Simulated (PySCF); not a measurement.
Gas-phase reaction: AlH + 4 OH → Al(OH)₃ + H₂O

Method: PySCF energies plus ideal-gas RRHO corrections (1 bar). † marks an energy on the PBE0/def2-TZVP geometry and frequencies; other levels use their own. CCSD(T) freezes the core. 6-31G* has spherical d functions here. Open shells (unrestricted): OH (multiplicity 2, electronic degeneracy 4); the rest are closed-shell singlets. Spin-orbit splitting is ignored; it lowers the true energy and changes the entropy of OH. B3LYP is the form with VWN-RPA correlation. Al(OH)₃: computed as isolated molecules; such fragments, hydroxides, amides, oligomers or adducts are transient or little studied in the gas. CCSD(T) isn't extrapolated to the basis-set limit; its ΔH°(298 K) is -1498.3 kJ in def2-SVP and -1580.0 kJ in def2-TZVPP. The harmonic model lacks anharmonicity and excited electronic states, which grow with temperature; levels with a mode under 35 cm⁻¹ are left out.

ΔH° and ΔS° at 298 K: B3LYP/def2-TZVP† -1543 kJ, -431 J/K; CCSD(T)/def2-TZVPP† -1580 kJ, -431 J/K; HF/6-31G* -1095 kJ, -434 J/K.

Task: With the heat capacities included, give log10 K (1 bar) at 500, 1200, 1600, 2000, 2500 K from B3LYP/def2-TZVP†, CCSD(T)/def2-TZVPP†, HF/6-31G*.

Result: 
```csv
T (K),B3LYP/def2-TZVP†,CCSD(T)/def2-TZVPP†,HF/6-31G*
500,138.7,142.5,91.7
1200,44.7,46.3,24.9
1600,28.0,29.2,13.1
2000,18.0,19.0,6.1
2500,10.1,10.9,0.5
```
